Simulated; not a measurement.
Reaction (SMILES): Cl[Si](Cl)(Cl)[CH2][Ge]([Cl])([Cl])[Cl] + 8 [H][H] (H2) -> C (CH4) + 6 Cl (HCl) + [GeH4] (GeH4) + [SiH4] (SiH4)
Geometries: B3LYP-D3(BJ)/def2-TZVP minima from the program, one conformer each, not searched for the lowest.
Geometry of the first species:
```
C
H 1 1.0914
H 1 1.0919 2 108.16
Si 1 1.8558 2 108.98 3 -118.52
Ge 1 1.9504 2 107.04 3 113.31
Cl 4 2.0393 1 110.18 2 -44.90
Cl 4 2.0395 1 110.77 2 -166.31
Cl 4 2.0458 1 108.63 2 74.13
Cl 5 2.1448 1 113.10 2 84.79
Cl 5 2.1469 1 110.39 2 -153.61
Cl 5 2.1518 1 109.16 2 -35.18
```
Charge 0, spin multiplicity 1.

Quantity: energy of full hydrogenation (electronic energy difference), in kcal/mol. Correlated levels leave the core frozen unless marked. No spin-orbit coupling. The frozen core is the preceding noble-gas configuration, with the filled d and f shells of earlier blocks. Non-relativistic. Basis-set limits of correlation are two-point, X^-3; Hartree-Fock from the larger set. [CCSD(T)-MP2]/basis is that difference in the basis named.

```csv
level,program,energy of full hydrogenation (kcal/mol)
HF/def2-SVP,unnamed code,40.9
HF/def2-TZVPP,unnamed code,52.5
revPBE-D4/def2-TZVPD,unnamed code + dftd4,94.9
PBE0/def2-TZVP,unnamed code,76.2
```

**Question.** Predict the RI-MP2/CBS(def2-TZVPPD,def2-QZVPPD)+[CCSD(T)-MP2]/def2-TZVPPD result.

**Answer.** 88.1 kcal/mol, so PBE0/def2-TZVP differs from it by -11.9 kcal/mol.
